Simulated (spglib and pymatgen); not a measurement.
```yaml
crystal:
  lattice:
    - [7.80256, 0.00000, 0.00000]
    - [-3.90128, 6.75722, 0.00000]
    - [0.00000, 0.00000, 3.61419]
  atoms:
    - { symbol: Hf, position: [0.61144, 0.00000, 0.50000] }
    - { symbol: Hf, position: [0.38856, 0.38856, 0.50000] }
    - { symbol: Hf, position: [0.00000, 0.61144, 0.50000] }
    - { symbol: Hf, position: [0.23339, 0.00000, 0.00000] }
    - { symbol: Hf, position: [0.76661, 0.76661, 0.00000] }
    - { symbol: Hf, position: [0.00000, 0.23339, 0.00000] }
    - { symbol: Co, position: [0.00000, 0.00000, 0.50000] }
    - { symbol: Bi, position: [0.33333, 0.66667, 0.00000] }
    - { symbol: Bi, position: [0.66667, 0.33333, 0.00000] }
```

Q: Convert this structure to an XYZ file.

A: 
```xyz
9
Lattice="7.8026 0.0000 0.0000 -3.9013 6.7572 0.0000 0.0000 0.0000 3.6142" Properties=species:S:1:pos:R:3 pbc="T T T"
Hf     4.7708     0.0000     1.8071
Hf     1.5159     2.6256     1.8071
Hf    -2.3854     4.1316     1.8071
Hf     1.8210     0.0000     0.0000
Hf     2.9908     5.1801     0.0000
Hf    -0.9105     1.5771     0.0000
Co     0.0000     0.0000     1.8071
Bi     0.0000     4.5048     0.0000
Bi     3.9013     2.2524     0.0000
```

The structure is the DFT-relaxed one (GGA, GGA+U or r2SCAN) of Materials Project entry mp-31383. By spglib and pymatgen, symprec 0.01 Å.
